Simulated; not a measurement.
Run on CsBr (P1, 2 atoms in the cell): self-consistent single point.

Method of the run: PBE0 (plane waves, PAW).

```
CsBr
1.0
    4.32562     0.00000     0.00000
    0.00000     4.32562     0.00000
    0.00000     0.00000     4.32562
Cs Br
1 1
Cartesian
 -0.00340  -0.04519  -0.01826
  2.16621   2.20800   2.18107
```

Reference input (self-consistent single point, DFT, PBE0, plane waves, default PAW files): basis.ecutwfc = 420 eV; kpoints.mp_grid.grid = 4 4 4; hamiltonian.xc = pbe0; hamiltonian.pseudopotentials = {kind: paw}, with the files named one by one; scf.occupations.method = fixed. This run's input differs from it in these lines:

```diff
@@ -18,2 +18,3 @@
   occupations: { method: fixed }
+  algorithm: direct_min
 output:
```

The program printed (abridged):

```
Error: scf.algorithm: direct_min / scf.convergence.dm_fallback with hamiltonian.xc: <hybrid> without scf.eigensolver.kind.support_functions — direct minimisation on plane waves has no term of exact exchange; use an LDA or a GGA, or take scf.algorithm: direct_min and scf.convergence.dm_fallback out of the deck
```

The program stopped before any SCF iteration. 

The starting cell comes from a database of computed structures (which also holds hypothetical and non-ambient phases and stackings), without a prior relaxation at this level. Its atoms were displaced at random from the sites of space group no. 221.

Keys are those of the program.
